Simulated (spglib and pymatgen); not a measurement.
Space group P6₄22 (No. 181); a = 5.113 Å, b = 5.113 Å, c = 11.254 Å, α = 90.00°, β = 90.00°, γ = 120.00°

```
atom  site  symmetry       x       y       z
----  ----  --------  ------  ------  ------
Al      3d       222  0.5000  0.0000  0.5000
P       3c       222  0.5000  0.0000  0.0000
O      12k         1  0.4209  0.1940  0.0774
```

### Question
Decompose the zone-centre vibrations into irreducible representations and say which are IR or Raman active.

### Answer
Point group 622, 18 atoms in the primitive cell, 54 modes. Γ = 3A1 + 5A2 + 5B1 + 5B2 + 10E1 + 8E2. Acoustic: A2 + E1. IR active: 4A2 + 9E1. Raman active: 3A1 + 9E1 + 8E2. Silent: 5B1 + 5B2. (Labels as in phonopy's character tables, standard setting.)

Coordinates from mp-560151 of the Materials Project (computed, not measured). By spglib and pymatgen, symprec 0.01 Å.
